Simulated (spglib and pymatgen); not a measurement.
**SrH2Br2O in Pnma**

Space group Pnma (No. 62); a = 11.5913 Å, b = 4.3361 Å, c = 9.3518 Å, α = β = γ = 90.00°

| atom | site | symmetry | x | y | z |
|---|---|---|---|---|---|
| Sr | 4c | .m. | 0.1887 | 0.2500 | 0.1130 |
| H | 4c | .m. | 0.1213 | 0.2500 | 0.6939 |
| H | 4c | .m. | 0.1221 | 0.2500 | 0.5274 |
| Br | 4c | .m. | 0.3994 | 0.2500 | 0.3868 |
| Br | 4c | .m. | 0.1159 | 0.7500 | 0.3462 |
| O | 4c | .m. | 0.1735 | 0.2500 | 0.6109 |

### Question
List all atoms of the conventional cell.

### Answer
24 atoms, in fractional coordinates:

```tsv
atom	x	y	z
Sr	0.1887	0.2500	0.1130
Sr	0.3113	0.7500	0.6130
Sr	0.6887	0.2500	0.3870
Sr	0.8113	0.7500	0.8870
H	0.1213	0.2500	0.6939
H	0.3787	0.7500	0.1939
H	0.6213	0.2500	0.8061
H	0.8787	0.7500	0.3061
H	0.1221	0.2500	0.5274
H	0.3779	0.7500	0.0274
H	0.6221	0.2500	0.9726
H	0.8779	0.7500	0.4726
Br	0.1006	0.7500	0.8868
Br	0.3994	0.2500	0.3868
Br	0.6006	0.7500	0.6132
Br	0.8994	0.2500	0.1132
Br	0.1159	0.7500	0.3462
Br	0.3841	0.2500	0.8462
Br	0.6159	0.7500	0.1538
Br	0.8841	0.2500	0.6538
O	0.1735	0.2500	0.6109
O	0.3265	0.7500	0.1109
O	0.6735	0.2500	0.8891
O	0.8265	0.7500	0.3891
```

Structure: Materials Project mp-643356, relaxed with DFT. Worked out with spglib and pymatgen to 0.01 Å.
